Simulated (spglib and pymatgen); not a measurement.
Simulated powder pattern, Cu Kα1, λ = 1.54056 Å (kinematic, ideal powder, no thermal factors, no anomalous dispersion; the 14 strongest lines at most, above 1 %, up to 2θ = 90°):

```tsv
2θ (°)	I/Imax (%)
17.91	100
19.34	75
20.04	31
21.54	42
21.57	25
21.79	27
24.71	31
25.37	63
25.49	33
26.37	26
26.83	30
31.69	27
36.92	36
41.34	26
```

### Question
To which candidate does the pattern belong?
(A) MnTlCl3, Pnma (No. 62), a = 8.9967 Å, b = 3.8219 Å, c = 14.6873 Å, α = β = γ = 90.00°
(B) MnTlCl3, Pnma (No. 62), a = 7.0443 Å, b = 10.0423 Å, c = 7.0612 Å, α = β = γ = 90.00°
(C) TlBi2Cl7, P-1 (No. 2), a = 7.0282 Å, b = 8.7425 Å, c = 10.7926 Å, α = 75.65°, β = 72.41°, γ = 72.99°
(D) BiClF8, P-1 (No. 2), a = 5.0875 Å, b = 5.6741 Å, c = 10.5142 Å, α = 90.98°, β = 94.95°, γ = 93.14°

### Answer
C, TlBi2Cl7, P-1 (No. 2), a = 7.0282 Å, b = 8.7425 Å, c = 10.7926 Å, α = 75.65°, β = 72.41°, γ = 72.99°

Other candidates: MnTlCl3, DFT-relaxed, Materials Project mp-30528; BiClF8, DFT-relaxed, Materials Project mp-28194; MnTlCl3, DFT-relaxed, Materials Project mp-570300.

Coordinates from mp-1189438 of the Materials Project (computed, not measured). By spglib and pymatgen, symprec 0.01 Å.
